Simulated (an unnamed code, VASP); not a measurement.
## Ta7TiN8 (random alloy of the rock-salt TiN-TaN line, x = 0.875) in two plane-wave programs

One calculation is typed for both programs; each brings its own data sets. How far apart do they land? Of the first pair: The structure shown is the start of the unnamed-code relaxation below; VASP solves that cell, so the two are compared at the walk's first step.

Method: plane waves, with VASP 6.6.1 beside it; PBE, in the unnamed code.

### 1. The starting structure

The cell holds 64 atoms: 28 Ta, 32 N and 4 Ti. Cell: a = 8.797 Å, b = 8.797 Å, c = 8.797 Å, α = 90.0°, β = 90.0°, γ = 90.0°. It derives from TiN (rock-salt TiN-TaN), repeated 2×2×2. Rock-salt TiN-TaN: 64 atoms, 28 of 32 Ti sites given to Ta at random, cell and internal coordinates interpolated linearly between the end members (Vegard's rule); (so at first; earlier steps may have moved the atoms), displaced by a Gaussian of 0.02 A. Lattice constants are starting values near those of PBE.

As a file:

```xyz
64
Lattice="8.7975 0.0000 0.0000 0.0000 8.7975 0.0000 0.0000 0.0000 8.7975" Properties=species:S:1:pos:R:3 pbc="T T T"
Ta    0.0325    8.7853    8.7869
Ta    2.2003    2.2110    8.7755
Ta    0.0180    8.7839    4.3963
Ta    8.7837    2.1915    6.5844
Ta    2.1770    0.0047    6.6313
Ta    2.1844    2.2332    4.3998
Ta    0.0024    4.4111    0.0060
Ta    8.7934    6.6098    2.2162
Ta    2.1842    4.4238    2.2097
Ta    2.2220    6.6286    0.0437
Ta    0.0032    4.4163    4.4051
Ta    0.0046    6.6133    6.5936
Ta    2.2033    4.4011    6.5848
Ta    2.2234    6.6018    4.3913
Ta    4.4068    2.2113    2.1775
Ta    6.5928    0.0006    2.1719
Ta    6.6052    2.1732    8.7967
Ta    4.4313    2.2061    6.5741
Ta    6.5735    0.0110    6.6140
Ta    6.6141    2.2003    4.3951
Ta    4.4093    4.4015    0.0016
Ta    4.3925    6.5494    2.2201
Ta    6.5954    4.3964    2.1997
Ta    6.6031    6.5922    0.0099
Ta    4.4426    4.3608    4.3858
Ta    4.3996    6.5936    6.6248
Ta    6.5727    4.4050    6.6082
Ta    6.6094    6.6030    4.4044
N     2.1779    0.0173    8.7515
N     2.1944    2.2286    2.1582
N     8.7755    8.7941    2.1818
N     0.0229    2.2174    0.0100
N     2.1806    8.7921    4.4094
N     2.1825    2.1859    6.5979
N     0.0149    8.7936    6.5804
N     8.7847    2.2032    4.4407
N     2.1923    4.3759    8.7906
N     2.2180    6.6038    2.2171
N     8.7915    4.4085    2.1979
N     8.7696    6.5693    8.7874
N     2.1589    4.3926    4.4153
N     2.1953    6.6018    6.6063
N     0.0076    4.4012    6.6207
N     8.7847    6.6066    4.4003
N     6.6121    8.7885    0.0245
N     6.6016    2.2142    2.1803
N     4.4051    0.0169    2.1822
N     4.3665    2.2218    0.0082
N     6.6374    8.7604    4.4235
N     6.6154    2.1958    6.5861
N     4.3863    0.0104    6.5753
N     4.3967    2.2168    4.4138
N     6.6105    4.4034    0.0136
N     6.6418    6.6069    2.1974
N     4.3763    4.3884    2.1794
N     4.3952    6.6178    0.0043
N     6.6162    4.4493    4.3937
N     6.5924    6.6118    6.5917
N     4.4246    4.3966    6.5858
N     4.3973    6.6214    4.4061
Ti    0.0349    2.1842    2.2058
Ti    2.1930    8.7898    2.2221
Ti    4.3919    0.0009    8.7851
Ti    4.3982    8.7820    4.4243
```

### 2. The unnamed code: relaxation, PBE

The unnamed code runs on its default PAW (the set named soft_2) files.

The two programs are compared at the cell with which this relaxation starts, whose forces are those of its first step.

Contents of input.yaml:

```yaml
crystal:
  lattice:
    - [8.7975, 0.0, 0.0]
    - [0.0, 8.7975, 0.0]
    - [0.0, 0.0, 8.7975]
  atoms:
    - { symbol: Ta, position: [0.00369, 0.99861, 0.9988] }
    - { symbol: "N", position: [0.24756, 0.00197, 0.99477] }
    - { symbol: Ti, position: [0.00397, 0.24827, 0.25073] }
    - { symbol: "N", position: [0.24943, 0.25332, 0.24532] }
    - { symbol: Ti, position: [0.24927, 0.99913, 0.25258] }
    - { symbol: "N", position: [0.9975, 0.99961, 0.248] }
    - { symbol: Ta, position: [0.2501, 0.25132, 0.9975] }
    - { symbol: "N", position: [0.0026, 0.25205, 0.00114] }
    - { symbol: Ta, position: [0.00205, 0.99845, 0.49972] }
    - { symbol: "N", position: [0.24787, 0.99939, 0.50121] }
    - { symbol: Ta, position: [0.99843, 0.2491, 0.74844] }
    - { symbol: "N", position: [0.24808, 0.24847, 0.74997] }
    - { symbol: Ta, position: [0.24746, 0.00053, 0.75377] }
    - { symbol: "N", position: [0.00169, 0.99956, 0.74798] }
    - { symbol: Ta, position: [0.2483, 0.25385, 0.50012] }
    - { symbol: "N", position: [0.99855, 0.25043, 0.50477] }
    - { symbol: Ta, position: [0.00027, 0.5014, 0.00068] }
    - { symbol: "N", position: [0.2492, 0.4974, 0.99921] }
    - { symbol: Ta, position: [0.99953, 0.75133, 0.25191] }
    - { symbol: "N", position: [0.25212, 0.75065, 0.25201] }
    - { symbol: Ta, position: [0.24828, 0.50285, 0.25117] }
    - { symbol: "N", position: [0.99932, 0.50111, 0.24983] }
    - { symbol: Ta, position: [0.25257, 0.75346, 0.00497] }
    - { symbol: "N", position: [0.99683, 0.74672, 0.99885] }
    - { symbol: Ta, position: [0.00036, 0.50199, 0.50072] }
    - { symbol: "N", position: [0.2454, 0.4993, 0.50188] }
    - { symbol: Ta, position: [0.00052, 0.75173, 0.74949] }
    - { symbol: "N", position: [0.24954, 0.75042, 0.75093] }
    - { symbol: Ta, position: [0.25045, 0.50027, 0.74848] }
    - { symbol: "N", position: [0.00086, 0.50028, 0.75257] }
    - { symbol: Ta, position: [0.25273, 0.75042, 0.49915] }
    - { symbol: "N", position: [0.99855, 0.75096, 0.50018] }
    - { symbol: Ti, position: [0.49922, 0.0001, 0.99859] }
    - { symbol: "N", position: [0.75159, 0.99898, 0.00278] }
    - { symbol: Ta, position: [0.50092, 0.25135, 0.24751] }
    - { symbol: "N", position: [0.75039, 0.25168, 0.24783] }
    - { symbol: Ta, position: [0.74939, 7.0e-05, 0.24688] }
    - { symbol: "N", position: [0.50072, 0.00192, 0.24805] }
    - { symbol: Ta, position: [0.7508, 0.24702, 0.99991] }
    - { symbol: "N", position: [0.49633, 0.25255, 0.00093] }
    - { symbol: Ti, position: [0.49994, 0.99824, 0.5029] }
    - { symbol: "N", position: [0.75447, 0.99578, 0.50281] }
    - { symbol: Ta, position: [0.5037, 0.25077, 0.74727] }
    - { symbol: "N", position: [0.75196, 0.24959, 0.74863] }
    - { symbol: Ta, position: [0.7472, 0.00125, 0.7518] }
    - { symbol: "N", position: [0.49858, 0.00118, 0.7474] }
    - { symbol: Ta, position: [0.75182, 0.25011, 0.49958] }
    - { symbol: "N", position: [0.49977, 0.25198, 0.50171] }
    - { symbol: Ta, position: [0.5012, 0.50031, 0.00018] }
    - { symbol: "N", position: [0.75141, 0.50053, 0.00155] }
    - { symbol: Ta, position: [0.49929, 0.74446, 0.25236] }
    - { symbol: "N", position: [0.75497, 0.751, 0.24977] }
    - { symbol: Ta, position: [0.74969, 0.49973, 0.25004] }
    - { symbol: "N", position: [0.49745, 0.49882, 0.24773] }
    - { symbol: Ta, position: [0.75057, 0.74933, 0.00113] }
    - { symbol: "N", position: [0.4996, 0.75224, 0.00049] }
    - { symbol: Ta, position: [0.50498, 0.49569, 0.49853] }
    - { symbol: "N", position: [0.75205, 0.50575, 0.49943] }
    - { symbol: Ta, position: [0.5001, 0.74949, 0.75303] }
    - { symbol: "N", position: [0.74935, 0.75155, 0.74927] }
    - { symbol: Ta, position: [0.74711, 0.50071, 0.75114] }
    - { symbol: "N", position: [0.50294, 0.49975, 0.7486] }
    - { symbol: Ta, position: [0.75128, 0.75055, 0.50064] }
    - { symbol: "N", position: [0.49983, 0.75264, 0.50084] }
kpoints:
  mp_grid: { grid: [2, 2, 2] }
hamiltonian:
  xc: pbe
scf:
  occupations: { method: fermi_dirac, width: 0.1 }
output:
  forces: true
relax:
  f_tol: 0.04
  max_steps: 150
  cell: {}
```

Command:

```
> dft run input.yaml --threads 4 --pin off --max-ram 8192MiB --backend cpu --events-out ev --progress --plain --runs-dir out
```

Numbers of over 12 decimals in the logs are rounded to 6 here.

The log of the run:

```text
Engine: dft, aarch64-unknown-linux-gnu
Pseudopotentials: kind: paw
Pseudopotential: Ta, paw, valence charge 13, recommended cutoff 420 eV (normal), Ta.paw
Pseudopotential: N, paw, valence charge 5, recommended cutoff 420 eV (normal), N.paw
Pseudopotential: Ti, paw, valence charge 12, recommended cutoff 420 eV (normal), Ti.paw
Functional definition: PBE
  parameter kappa = 0.804
  parameter beta = 0.066725
  exchange = pbe_x(kappa = kappa, mu = beta*pi^2/3)
  correlation = pbe_c(beta = beta)
Crystal: 64 atoms, lattice volume = 680.891 Å³
Basis set: ecut = 420 eV, 13301 PW (Γ), exchange–correlation on 120×120×120 points (8 copies of the dense FFT grid, shifted against one another)
Bands: 350, of which v1, the nominal top of the filled ones, is band 286 counted from 1 (285 counted from 0)
Symmetry: 1 space group operations
Space group: P1 (ITA 1), of the structure as read, at distance tolerance 8.8e-5 Å
k-points: 8
Non-local potential: Ta, projectors of the file, l = 0: 3, l = 1: 2, l = 2: 2, l = 3: 1
Non-local potential: N, projectors of the file, l = 0: 2, l = 1: 2, l = 2: 1
Non-local potential: Ti, projectors of the file, l = 0: 3, l = 1: 2, l = 2: 3, l = 3: 1
PAW form: soft (Blöchl's): semilocal exchange-correlation on the pseudo side does not see the compensation charge
PAW one-centre angular grid: Ta, 590 points (default); XC on 64 Gauss nodes
PAW one-centre angular grid: N, 110 points (default); XC on 64 Gauss nodes
PAW one-centre angular grid: Ti, 590 points (default); XC on 64 Gauss nodes
Initial density: superposition of atomic densities (neutral atoms: chi_scale 0, normalization atom), corrected by the library's trained network
Initial wavefunctions: pseudopotential atomic-orbital guess
Functional: x = pbe(κ = 0.804, μ = 0.219515), c = pbe(β = 0.066725)
SCF iter   1: F=—  HF=-300449.329156 eV  |F-HF|=—  |Δ(HF+E_count)|=         —  Δρ=5.20e-3  dr2=3.33e-1  ethr=1.77e-3  ⟨swp⟩=5.4  Hψ=10469  notcnv=0
preconditioner: auto → Kerker (q_TF=auto, 2.650 Å⁻¹)  [metal: Δε(μ)=0.013 eV  Ē_g=9.325 eV  σ=0.100 eV  W_gap=0.03  n_scr=202 (ndim 8)  ℏωp=25.3 eV  f_vac=0.000  D(μ)=39.02/eV (n_scr^D=388)]
SCF iter   2: F=—  HF=-300449.309190 eV  |F-HF|=—  |Δ(HF+E_count)|=   2.00e-2  Δρ=2.58e-3  dr2=9.43e-2  ethr=5.82e-5  ⟨swp⟩=1.1  Hψ=3225  notcnv=0
SCF iter   3: F=—  HF=-300449.305158 eV  |F-HF|=—  |Δ(HF+E_count)|=   4.03e-3  Δρ=5.25e-4  dr2=5.67e-3  ethr=1.65e-5  ⟨swp⟩=2.0  Hψ=2965  notcnv=0
SCF iter   4: F=—  HF=-300449.304499 eV  |F-HF|=—  |Δ(HF+E_count)|=   6.59e-4  Δρ=1.69e-4  dr2=4.74e-4  ethr=9.91e-7  ⟨swp⟩=2.0  Hψ=3086  notcnv=0
SCF iter   5: F=—  HF=-300449.304407 eV  |F-HF|=—  |Δ(HF+E_count)|=   9.15e-5  Δρ=5.42e-5  dr2=2.39e-5  ethr=8.29e-8  ⟨swp⟩=2.0  Hψ=3723  notcnv=0
SCF iter   6: F=—  HF=-300449.310127 eV  |F-HF|=—  |Δ(HF+E_count)|=   5.72e-3  Δρ=2.57e-5  dr2=4.89e-6  ethr=4.18e-9  ⟨swp⟩=2.0  Hψ=5249  notcnv=0
SCF iter   7: F=—  HF=-300449.310127 eV  |F-HF|=—  |Δ(HF+E_count)|=   1.61e-7  Δρ=5.04e-6  dr2=2.26e-7  ethr=8.54e-10  ⟨swp⟩=2.0  Hψ=3904  notcnv=0
SCF iter   8: F=-300449.310127 eV  HF=-300449.310127 eV  |F-HF|=1.96e-8  |Δ(HF+E_count)|=   7.04e-9  Δρ=1.57e-6  dr2=2.50e-8  ethr=1.75e-11  ⟨swp⟩=4.0  Hψ=8274  notcnv=0
SCF 1 converged in 8 iterations: F = -300449.310127 eV  dr2 = 2.50e-8
  greatest PAW one-centre occupation: 0.999 electrons in one spin orbital (limit 2), on the Ta atom at site 12 (counted from 0), in its partial waves of l = 0
relax step   1: F+E_penalty+E_count = -300449.31012726 eV  Δ(F+E_penalty+E_count) = +0.000e0 eV  max|allowed force component| = 1.187e0 eV/Å  Δτ_max = 0.0000 Å  P = +1.569 GPa  Ω = 680.891 Å³  (8 SCF iters, dr2 threshold 1.00e-7 eV, accepted)
Crystal: 64 atoms, lattice volume = 684.204 Å³
Basis set: ecut = 420 eV, 13305 PW (Γ), exchange–correlation on 120×120×120 points (8 copies of the dense FFT grid, shifted against one another)
Initial density: handed on by an earlier stage of this run
Initial wavefunctions: those handed on with the density
iter 1 solved again at ethr=9.58e-5 eV; its pass at ethr=3.10e-3 eV (dr2=5.48e-1 eV) is discarded
SCF iter   1: F=—  HF=-300450.174435 eV  |F-HF|=—  |Δ(HF+E_count)|=         —  Δρ=5.86e-3  dr2=5.44e-1  ethr=9.58e-5  ⟨swp⟩=1.9  Hψ=11811  notcnv=0
preconditioner: auto → Kerker (q_TF=auto, 2.648 Å⁻¹)  [metal: Δε(μ)=0.011 eV  Ē_g=9.319 eV  σ=0.100 eV  W_gap=0.03  n_scr=202 (ndim 8)  ℏωp=25.2 eV  f_vac=0.000  D(μ)=38.40/eV (n_scr^D=364)]
SCF iter   2: F=—  HF=-300450.121523 eV  |F-HF|=—  |Δ(HF+E_count)|=   5.29e-2  Δρ=3.38e-3  dr2=2.18e-1  ethr=9.51e-5  ⟨swp⟩=1.0  Hψ=2800  notcnv=0
SCF iter   3: F=—  HF=-300450.083800 eV  |F-HF|=—  |Δ(HF+E_count)|=   3.77e-2  Δρ=5.84e-4  dr2=5.93e-3  ethr=3.81e-5  ⟨swp⟩=2.0  Hψ=3797  notcnv=0
SCF iter   4: F=—  HF=-300450.087320 eV  |F-HF|=—  |Δ(HF+E_count)|=   3.52e-3  Δρ=2.04e-4  dr2=4.03e-4  ethr=1.04e-6  ⟨swp⟩=2.0  Hψ=3841  notcnv=0
[...]
atom  12  N      0.00007852    -0.00062345     0.00066198
  atom  13  Ta     0.00150374    -0.00037205    -0.00096506
  atom  14  N      0.00007115    -0.00001464     0.00128647
  atom  15  Ta    -0.00158236    -0.00045984    -0.00071139
  atom  16  N     -0.00016009     0.00029103    -0.00018239
  atom  17  Ta    -0.00222733     0.00053401     0.00013195
  atom  18  N     -0.00094864     0.00044195     0.00032052
  atom  19  Ta     0.00082839     0.00106035     0.00179984
  atom  20  N     -0.00023189     0.00114324     0.00005403
  atom  21  Ta     0.00159642    -0.00093391    -0.00011880
  atom  22  N      0.00039604     0.00105908    -0.00060024
  atom  23  Ta    -0.00065228    -0.00154316    -0.00115294
  atom  24  N     -0.00054479    -0.00050128    -0.00040971
  atom  25  Ta    -0.00107261     0.00118555     0.00092020
  atom  26  N     -0.00070905     0.00083023    -0.00124656
  atom  27  Ta    -0.00110622    -0.00021502     0.00138824
  atom  28  N      0.00044861    -0.00010932    -0.00056636
  atom  29  Ta     0.00245394    -0.00032729     0.00094135
  atom  30  N     -0.00250020     0.00038616    -0.00058158
  atom  31  Ta     0.00015679    -0.00129932    -0.00083101
  atom  32  N      0.00141699    -0.00070085     0.00020174
  atom  33  Ti    -0.00061311     0.00002208    -0.00011087
  atom  34  N      0.00019778     0.00015049    -0.00038607
  atom  35  Ta    -0.00135918     0.00227245    -0.00064149
[...]
atom  57  Ta    -0.00117367    -0.00137796     0.00057962
  atom  58  N      0.00307289    -0.00019557     0.00098703
  atom  59  Ta     0.00019258     0.00066589     0.00174222
  atom  60  N      0.00130573     0.00018498    -0.00024068
  atom  61  Ta     0.00132081     0.00105331    -0.00103377
  atom  62  N     -0.00045650    -0.00212659    -0.00014481
  atom  63  Ta    -0.00086809    -0.00009847     0.00103852
  atom  64  N      0.00037798    -0.00010419     0.00032169
  max |Σ_I F_I| component: 1.70e-5 eV/Å
--- Stress (GPa, compression-positive) ---
       -0.005125       0.016318      -0.000372
        0.016318       0.001622       0.001137
       -0.000372       0.001137      -0.003691
  P = ⅓ Tr σ = -0.0024 GPa (-0.024 kbar)
--- Relaxed structure (17 steps of the walk, 16 accepted, 2 SCFs on fresh bases) ---
  F+E_penalty+E_count = -300454.19704621 eV   max|allowed force component| = 3.073e-3 eV/Å   (the final SCF, on the basis selected at the relaxed cell)
  cell:  # Å, volume = 683.8449 Å³
    - [9.112294, 0.060255, 0.000552434]
    - [0.060255, 8.665805, -8.955415597843285e-5]
    - [0.000552434, -8.955415597843285e-5, 8.660459]
  atoms:
    - { symbol: Ta, position: [0.015507, 0.998869, 1.000879] }
    - { symbol: N, position: [0.261818, 0.00323465, 1.003466] }
    - { symbol: Ti, position: [0.017114, 0.249452, 0.250086] }
    - { symbol: N, position: [0.258052, 0.250074, 0.250114] }
    - { symbol: Ti, position: [0.238241, 1.002192, 0.250081] }
    - { symbol: N, position: [0.994457, 1.000353, 0.250088] }
    - { symbol: Ta, position: [0.235949, 0.250262, 1.000797] }
    - { symbol: N, position: [-0.015923, 0.247355, 0.00324382] }
    - { symbol: Ta, position: [0.015523, 0.998890, 0.499285] }
    - { symbol: N, position: [0.261806, 1.003239, 0.496730] }
    - { symbol: Ta, position: [1.016701, 0.246903, 0.750080] }
    - { symbol: N, position: [0.271573, 0.253715, 0.750118] }
    - { symbol: Ta, position: [0.238734, 0.00395045, 0.750118] }
    - { symbol: N, position: [-0.019328, 0.997389, 0.750066] }
    - { symbol: Ta, position: [0.235971, 0.250270, 0.499445] }
    - { symbol: N, position: [0.984076, 0.247371, 0.496920] }
    - { symbol: Ta, position: [0.015973, 0.496318, 0.00141375] }
    - { symbol: N, position: [0.270891, 0.502582, 1.000438] }
    - { symbol: Ta, position: [1.017397, 0.745623, 0.250041] }
    - { symbol: N, position: [0.269196, 0.755491, 0.250136] }
    - { symbol: Ta, position: [0.234283, 0.503679, 0.250141] }
    - { symbol: N, position: [0.980846, 0.494574, 0.250069] }
    - { symbol: Ta, position: [0.236783, 0.755466, 0.00147984] }
    - { symbol: N, position: [0.982552, 0.748140, 1.000369] }
    - { symbol: Ta, position: [0.015951, 0.496322, 0.498712] }
    - { symbol: N, position: [0.270886, 0.502590, 0.499829] }
    - { symbol: Ta, position: [0.016341, 0.746904, 0.750036] }
    - { symbol: N, position: [0.269654, 0.753062, 0.750140] }
    - { symbol: Ta, position: [0.235178, 0.503232, 0.750122] }
    - { symbol: N, position: [-0.020183, 0.497264, 0.750075] }
    - { symbol: Ta, position: [0.236755, 0.755471, 0.498805] }
    - { symbol: N, position: [0.982491, 0.748159, 0.499728] }
    - { symbol: Ti, position: [0.512506, -0.00188399, 1.000741] }
    - { symbol: N, position: [0.759862, 1.001949, 9.778647742302725e-5] }
    - { symbol: Ta, position: [0.511431, 0.244593, 0.250099] }
    - { symbol: N, position: [0.760028, 0.251564, 0.250100] }
    - { symbol: Ta, position: [0.735840, 0.0026454, 0.250103] }
    - { symbol: N, position: [0.492062, -0.00144553, 0.250084] }
    - { symbol: Ta, position: [0.734686, 0.253738, 1.000542] }
    - { symbol: N, position: [0.483780, 0.245547, 0.000192852] }
    - { symbol: Ti, position: [0.512485, 0.998118, 0.499426] }
    - { symbol: N, position: [0.759849, 1.001959, 0.500083] }
    - { symbol: Ta, position: [0.514977, 0.245678, 0.750106] }
    - { symbol: N, position: [0.770441, 0.251905, 0.750100] }
    - { symbol: Ta, position: [0.731582, 0.00331337, 0.750091] }
    - { symbol: N, position: [0.483528, -0.00191894, 0.750089] }
    - { symbol: Ta, position: [0.734688, 0.253732, 0.499669] }
    - { symbol: N, position: [0.483779, 0.245574, 0.500019] }
    - { symbol: Ta, position: [0.515478, 0.498386, 0.000251022] }
    - { symbol: N, position: [0.772288, 0.502523, -7.411211946065283e-5] }
    - { symbol: Ta, position: [0.513374, 0.752726, 0.250083] }
    - { symbol: N, position: [0.769940, 0.752508, 0.250108] }
    - { symbol: Ta, position: [0.735824, 0.501444, 0.250128] }
    - { symbol: N, position: [0.480158, 0.498341, 0.250082] }
    - { symbol: Ta, position: [0.732585, 0.751239, 0.000331339] }
    - { symbol: N, position: [0.483273, 0.751313, -0.000201239] }
    - { symbol: Ta, position: [0.515479, 0.498417, 0.499907] }
    - { symbol: N, position: [0.772275, 0.502511, 0.500313] }
    - { symbol: Ta, position: [0.514750, 0.750099, 0.750044] }
    - { symbol: N, position: [0.768945, 0.752881, 0.750121] }
    - { symbol: Ta, position: [0.734906, 0.502559, 0.750134] }
    - { symbol: N, position: [0.479820, 0.498491, 0.750083] }
    - { symbol: Ta, position: [0.732601, 0.751248, 0.499908] }
    - { symbol: N, position: [0.483219, 0.751323, 0.500343] }
```

Wall time 14 min (4 threads of Arm Neoverse V2, shared host); peak memory 5.2 GiB.

(Part 1 of 2 ends here.)

[Lines on the potential files, build, host, timing and source positions are cut from VASP's logs without a mark.]

[Logs are printed without paths, hosts, clocks, repeated set-up lines and the standing remarks that a program may print on its own settings, such as how far it seeks lower states.]

[Hosts, paths, dates, database ids (printed as entryN), source tags and the programs' standing remarks are cut or masked in the printed files.]

[VASP runs that did not converge can be left out without a line of their own.]
